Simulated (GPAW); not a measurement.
Band structure of SrAl2 (P1, 6 atoms in the cell).

```xyz
6
Lattice="0.0000 4.1287 4.1287 4.1287 0.0000 4.1287 4.1287 4.1287 0.0000" Properties=species:S:1:pos:R:3 pbc="T T T"
Sr    -0.0079     0.0136    -0.0662
Sr     2.0781     2.0804     2.1301
Al     5.1465     5.1712     5.1239
Al     5.1949     3.1231     3.0784
Al     3.0642     3.0330     5.1881
Al     3.1035     5.1580     3.1251
```

Level of theory: LDA (Perdew-Wang 92), GPAW PAW datasets LDA (gpaw-data 1.0.1) (plane waves; GPAW).

Settings: mode = pw; ecut = 550 eV; xc = LDA; kpts = 4 4 4; mesh shift (steps) = 0 0 0; occupations.name = methfessel-paxton; occupations.width = 0.1 eV; occupations.order = 0; nbands = -10; convergence.density = 1e-05 e/electron; convergence.energy = 1e-05 eV/electron; symmetry.symmorphic = false; symmetry.tolerance = 0.0005; maxiter = 100.

The starting cell comes from a database of computed structures (which also holds hypothetical and non-ambient phases and stackings), without a prior relaxation at this level. Its atoms were displaced at random from the sites of space group no. 227.

Levels in eV from the Fermi level, bands 12 to 19:
```tsv
point	12	13	14	15	16	17	18	19
Γ	-2.26	-2.22	-1.50	-1.45	-1.42	-0.99	-0.98	1.42
X	-3.13	-2.24	-2.23	0.93	0.99	1.63	1.69	1.72
W	-3.72	-0.83	-0.78	-0.57	-0.53	1.34	1.51	2.50
K	-3.18	-1.92	-0.82	0.07	0.09	0.85	1.51	2.38
L	-3.05	-2.48	-0.85	-0.82	0.95	1.05	1.07	2.27
U	-3.17	-1.91	-0.82	0.00	0.14	0.90	1.45	2.37
```

Bands cross the Fermi level along this path, so the cell is metallic at this level.
